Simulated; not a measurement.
# Linear chains of the group 15 and 16 elements: bond, moment and channels

How do the bond length, the moment and the number of conduction channels of a one-atom-wide wire change from element to element?

**Method.** Plane waves with PAW datasets at the program's default cutoffs, Fermi-Dirac smearing of 0.05 eV, chains in boxes 7.5 Å wide or more, moments seeded when the perfect chain is relaxed. One atom a cell, PBE, no spin-orbit coupling, absolute moments; the period is relaxed, then the open channels are counted and averaged over the Fermi window at 300 K.

The runs side by side:

```
element  bond (Å)  moment (μB)  channels, majority/minority  G (G₀)
      P      2.10         0.00                          3/3    3.00
     As      2.33         0.00                          3/3    3.00
     Sb      2.74         0.00                          3/3    3.00
     Bi      2.86         0.00                          3/3    3.00
     Se      2.37         0.00                          3/3    3.00
     Te      2.75         0.00                          3/3    3.00
```

**Reading.** The bond runs from 2.10 Å (P) to 2.86 Å (Bi). No chain keeps a moment. All conduct 3.00 G₀; each open channel of one spin gives half a G₀, so for P (3 + 3) / 2 = 3.0, and values off such steps come from band edges within the thermal window.

Caveats: A straight, evenly spaced chain with parallel moments is imposed by the cell; zigzag, dimerised or antiparallel forms, or another spin state at another bond length, may lie lower. Small moments move with the mesh; bulk distances are measured ones. Spin-orbit coupling matters for the heavy elements. Left out of this row, not run or not sound: S. Runs on some systems are kept out of this data set and are not in the table, so it may lack members of the series.

Measured cost of this study's runs, whether or not they are used above (1 atom, cutoff 420 eV), on shared hosts:

| run | level | formula | k-mesh | hardware | wall time |
| --- | --- | --- | --- | --- | --- |
| cell relaxation | PBE, spin-polarised | P | 1×1×41 | 4 threads of Arm Neoverse V2 | 4 s |
| SCF, transmission, bands and DOS | PBE | P | 1×1×39 | 4 threads of Arm Neoverse V2 | 5.9 s |
| cell relaxation | PBE, spin-polarised | As | 1×1×37 | 4 threads of Arm Neoverse V2 | 5.6 s |
| SCF, transmission, bands and DOS | PBE | As | 1×1×35 | 4 threads of Arm Neoverse V2 | 6.3 s |
| cell relaxation | PBE, spin-polarised | Sb | 1×1×31 | 4 threads of Arm Neoverse V1 | 7.4 s |
| SCF, transmission, bands and DOS | PBE | Sb | 1×1×30 | 4 threads of Arm Neoverse V1 | 12 s |
| cell relaxation | PBE, spin-polarised | Bi | 1×1×30 | 4 threads of Arm Neoverse V1 | 7 s |
| SCF, transmission, bands and DOS | PBE | Bi | 1×1×29 | 4 threads of Arm Neoverse V1 | 11 s |
| cell relaxation | PBE, spin-polarised | Se | 1×1×36 | 4 threads of AMD EPYC 9R14 (Zen 4) | 14 s |
| SCF, transmission, bands and DOS | PBE | Se | 1×1×34 | 4 threads of AMD EPYC 9R14 (Zen 4) | 12 s |
| cell relaxation | PBE, spin-polarised | Te | 1×1×32 | 4 threads of Arm Neoverse V2 | 5.9 s |
| SCF, transmission, bands and DOS | PBE | Te | 1×1×30 | 4 threads of Arm Neoverse V2 | 8.2 s |

[Logs are printed without paths, hosts, clocks, repeated set-up lines and the standing remarks that a program may print on its own settings, such as how far it seeks lower states.]
